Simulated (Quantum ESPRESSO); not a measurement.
Field gradients of Ba2SrI6 from a PBE PAW density (pw.x of a modified build of Quantum ESPRESSO, JTH datasets) with the all-electron reconstruction of Petrilli and co-workers, 20 Ha, k-mesh 3×3×5 through Γ:

```
CELL_PARAMETERS angstrom
      9.22808     0.00000     0.00000
     -4.61404     7.99175     0.00000
      0.00000     0.00000     5.03726
ATOMIC_POSITIONS crystal
  Ba 0.33333 0.66667 0.50000
  Ba 0.66667 0.33333 0.50000
  Sr 0.00000 0.00000 0.00000
  I  0.00000 0.59577 0.00000
  I  0.59577 0.00000 0.00000
  I  0.40423 0.40423 0.00000
  I  0.00000 0.25090 0.50000
  I  0.25090 0.00000 0.50000
  I  0.74910 0.74910 0.50000
```
The geometry is a computed Materials Project entry, not a measured one. It is Ba2SrI6 in P-62m; whether this form has been observed was not checked. Stability against distortions was not tested.

Vzz is the sum of three terms, each taken along its main axis: the smooth valence density, the ions (nucleus and frozen core) with the augmentation charges of all other spheres, and the all-electron minus smooth density in the atom's own sphere. The split hangs on the datasets.  Cores are frozen. Ba, Sr, I had no test against all-electron runs. Spin–orbit coupling is left out, a limit on Ba, I. Where η passes 0.9 the sign of Vzz means little.

```tsv
site	smooth valence density	ions and other spheres	own sphere	Vzz (a.u.)
Ba (atoms 1, 2)	0.029	-0.024	?	?
Sr (atom 3)	-0.050	0.049	?	?
I2 (atoms 7, 8, 9)	-0.039	0.044	?	?
```

Question: What belongs in the gaps?

Answer: 
- Ba (atoms 1, 2), own sphere: 0.576
- Ba (atoms 1, 2), Vzz (a.u.): 0.580
- Sr (atom 3), own sphere: -0.256
- Sr (atom 3), Vzz (a.u.): -0.258
- I2 (atoms 7, 8, 9), own sphere: 0.472
- I2 (atoms 7, 8, 9), Vzz (a.u.): 0.477
